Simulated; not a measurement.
Dissociation curve of GeN (cation, charge +1), lowest triplet found (which spin is the ground state isn't settled by this scan).

- UKS-PBE0 = unrestricted PBE0/cc-pVDZ run with an electronic-structure code
- ROHF/cc-pVDZ
- UKS-PBE = unrestricted PBE/cc-pVDZ run with an electronic-structure code
- NEVPT2 = SC NEVPT2 on CASSCF(8,8)/cc-pVDZ, cores with 3d frozen

Energies are in kcal/mol, each relative to the lowest point of its own curve between 1.80 and 2.40 Å, where full CI is lowest.

| R / Å | UKS-PBE0 | ROHF | UKS-PBE | NEVPT2 |
|---|---|---|---|---|
| 1.80 | 3.4 | 2.0 | 5.0 | 4.8 |
| 1.86 | 0.7 | 0.0 | 1.8 | 1.6 |
| 1.95 | 0.0 | 0.4 | 0.0 | 0.0 |
| 1.99 | 0.7 | 1.6 | 0.2 | 0.2 |
| 2.06 | 2.9 | 4.6 | 1.7 | 1.6 |
| 2.14 | 6.7 | 9.1 | 4.6 | 4.2 |
| 2.28 | 14.8 | 18.5 | 11.8 | 10.1 |
| 2.40 | 21.9 | 27.2 | 18.8 | 15.5 |
| 2.59 | 31.0 | 41.0 | 29.8 | 22.8 |
| 2.80 | 37.2 | — | 39.6 | 27.7 |
| 3.05 | 41.2 | — | 47.0 | — |

At the longest distance, 3.05 Å, UKS-PBE lies highest above its minimum (47.0 kcal/mol) and UKS-PBE0 lowest (41.2 kcal/mol).

Dashes: no converged value, or the column stops at the first point that the program doubted or that broke a chosen test of continuity, which isn't proof of a fault.

The scan ran from 1.38 to 6.44 Å; beyond the distances shown full CI changes its symmetry label. The unrestricted determinant behind UKS-PBE0 is spin-contaminated at 2.40 to 3.05 Å (<S²> up to 2.9, against 2.00 for a pure triplet). The unrestricted determinant behind UKS-PBE is spin-contaminated at 2.59 to 3.05 Å (<S²> up to 2.6, against 2.00 for a pure triplet).
